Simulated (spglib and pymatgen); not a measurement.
**Zr6MnTe2 in P-62m**

Space group P-62m (No. 189); a = b = 7.750 Å, c = 3.743 Å, α = β = 90.00°, γ = 120.00°

```tsv
atom	site	symmetry	x	y	z
Zr	3f	m2m	0.0000	0.2413	0.0000
Zr	3g	m2m	0.4080	0.4080	0.5000
Mn	1b	-62m	0.0000	0.0000	0.5000
Te	2c	-6..	0.3333	0.6667	0.0000
```

Problem. What layers does a cut along (101) meet, and what is the surface unit cell?

Solution. Surface mesh 7.750 Å × 8.607 Å, angle 116.8°, area 59.56 Å². The stacking repeats (up to a lateral shift) every 3.269 Å. Layers (atoms within 0.1 Å grouped), per mesh:

| layer | height (Å) | atoms | gap to next (Å) |
|---|---|---|---|
| 1 | 0.00 | Zr Mn | 0.54 |
| 2 | 0.54 | Te | 0.30 |
| 3 | 0.85 | Zr | 0.49 |
| 4 | 1.33 | Zr | 0.30 |
| 5 | 1.63 | Zr | 0.30 |
| 6 | 1.94 | Zr | 0.49 |
| 7 | 2.42 | Zr | 0.30 |
| 8 | 2.72 | Te | 0.54 |

The structure is the DFT-relaxed one (GGA, GGA+U or r2SCAN) of Materials Project entry mp-1206012. Worked out with spglib and pymatgen to 0.01 Å.
